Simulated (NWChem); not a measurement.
Isomers of C$_{2}$H$_{4}$Cl$_{2}$Si, each optimised at PBE0/def2-SVP with NWChem, gas phase unless a solvent is named. Flexible species stand in one conformer each, which need not be the lowest. Pople sets run with spherical d functions. Relative energies count from the lowest isomer at each level and are electronic, without zero-point energy, on those geometries. Shieldings are non-relativistic GIAO values without spin-orbit effects.

A: C(=C/Cl)/[SiH2]Cl
B: [SiH](Cl)(Cl)C=C
C: C=C(Cl)[SiH2]Cl
D: C(=C(Cl)Cl)[SiH3]

```tsv
quantity	A	B	C	D
relative energy, PBE/def2-TZVP (kcal/mol)	34.3	0.0	35.4	70.2
highest harmonic frequency (cm⁻¹), PBE0/def2-SVP	3224	3241	3270	3206
29Si shift against tetramethylsilane, B3LYP/6-31G* (ppm)	0.2	36.5	8.5	-49.1
```
